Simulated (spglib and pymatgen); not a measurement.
**HfCuSi in Pnma**

Space group Pnma (No. 62); a = 6.413 Å, b = 3.870 Å, c = 7.216 Å, α = β = γ = 90.00°

| atom | site | symmetry | x | y | z |
|---|---|---|---|---|---|
| Hf | 4c | .m. | 0.0096 | 0.2500 | 0.8080 |
| Si | 4c | .m. | 0.2798 | 0.2500 | 0.1009 |
| Cu | 4c | .m. | 0.1692 | 0.2500 | 0.4222 |

Problem. Decompose the zone-centre vibrations into irreducible representations and say which are IR or Raman active.

Solution. Point group mmm, 12 atoms in the primitive cell, 36 modes. Γ = 6Ag + 3B1g + 6B2g + 3B3g + 3Au + 6B1u + 3B2u + 6B3u. Acoustic: B1u + B2u + B3u. IR active: 5B1u + 2B2u + 5B3u. Raman active: 6Ag + 3B1g + 6B2g + 3B3g. Silent: 3Au. (Labels as in phonopy's character tables, standard setting.)

Problem. State what symmetry allows for the dielectric, piezoelectric and elastic tensors.

Solution. 
| Item | Result |
|---|---|
| Point group | mmm |
| Centre of inversion | yes |
| Chiral (Sohncke) group | no |
| Spontaneous polarisation | forbidden |
| Dielectric tensor | 3 independent; non-zero ε11, ε22, ε33 |
| Piezoelectric tensor | all zero |
| Elastic tensor | 9 independent; non-zero C11, C12, C13, C22, C23, C33, C44, C55, C66 |

(Cartesian frame: a along x, b in the xy plane; Voigt indices.)

The structure is the DFT-relaxed one (GGA, GGA+U or r2SCAN) of Materials Project entry mp-22489. Analysis: spglib and pymatgen, 0.01 Å.
